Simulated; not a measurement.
Band structure of a sheet of RbH (2 atoms in the cell).

```
RbH
1.0
    4.39874     0.00000     0.00000
   -2.19937     3.80942     0.00000
    0.00000     0.00000    14.00000
Rb H
1 1
Cartesian
  2.19937   1.26981   7.00000
  0.00000   2.53962   7.00000
```

Method of the run: PBE, harder PAW files (source: dft) (plane waves).

Settings: basis.ecutwfc = 800 eV; kpoints.mp_grid.grid = 6 6 1; hamiltonian.xc = pbe; hamiltonian.pseudopotentials = {kind: paw, source: dft}; scf.occupations.method = cold; scf.occupations.width = 0.2 eV; kpoints.band_path.path = [[0.0, 0.0, 0.0], [0.5, 0.0, 0.0], [0.33333333, 0.33333333, 0.0], [0.0, 0.0, 0.0]]; kpoints.band_path.npoints = 10.

The starting cell was generated: these elements placed on a structure prototype, without a prior relaxation; it need not be a known phase or ordering of this composition. Its lattice was rescaled in the plane by a random factor within 2.5 % of one.

Predict the gap along the standard path and the places of the band edges.

The gap along the path is 2.67 eV, from K to Γ; the smallest direct gap on it is 3.80 eV.

Levels in eV from the top of the valence band on the path, bands 2 to 8:
| point | 2 | 3 | 4 | 5 | 6 | 7 | 8 |
|---|---|---|---|---|---|---|---|
| Γ | -10.48 | -10.09 | -10.09 | -1.29 | 2.67 | 2.70 | 3.98 |
| M | -10.45 | -10.44 | -10.16 | -0.17 | 3.87 | 4.07 | 4.95 |
| K | -10.43 | -10.38 | -10.29 | 0.00 | 4.57 | 4.71 | 4.91 |

Keys are those of the program.
